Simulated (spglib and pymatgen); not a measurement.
## CrAgO2: one structure

An unreduced description of a crystal follows.

```yaml
crystal:
  lattice:
    - [-2.99283, 0.00000, 0.00000]
    - [1.49642, -2.59187, 0.00000]
    - [0.00000, 1.72791, 12.37246]
  atoms:
    - { symbol: Ag, position: [0.24300, 0.95478, 0.72248] }
    - { symbol: Ag, position: [0.74300, 0.95478, 0.22248] }
    - { symbol: Cr, position: [0.99300, 0.45478, 0.97248] }
    - { symbol: Cr, position: [0.49300, 0.45478, 0.47248] }
    - { symbol: O, position: [0.29953, 0.06784, 0.89207] }
    - { symbol: O, position: [0.79953, 0.06784, 0.39207] }
    - { symbol: O, position: [0.18647, 0.84172, 0.55289] }
    - { symbol: O, position: [0.68647, 0.84172, 0.05289] }
```

Problem. Reduce this cell to its standard setting and name the space group.

Solution. Trigonal, point group -3m, Pearson symbol hR4; the primitive cell holds 4 atoms. Sites, in one of the equivalent choices of origin:

Space group R-3m, hexagonal axes (No. 166); a = 2.9928 Å, b = 2.9928 Å, c = 18.5587 Å, α = 90.00°, β = 90.00°, γ = 120.00°

```json
[
 {"atom": "Cr", "site": "3b", "symmetry": "-3m", "x": "0.0000", "y": "0.0000", "z": "0.5000"},
 {"atom": "Ag", "site": "3a", "symmetry": "-3m", "x": "0.0000", "y": "0.0000", "z": "0.0000"},
 {"atom": "O", "site": "6c", "symmetry": "3m", "x": "0.0000", "y": "0.0000", "z": "0.1131"}
]
```

The structure is the DFT-relaxed one (GGA, GGA+U or r2SCAN) of Materials Project entry mp-19378. Analysis: spglib and pymatgen, 0.01 Å.
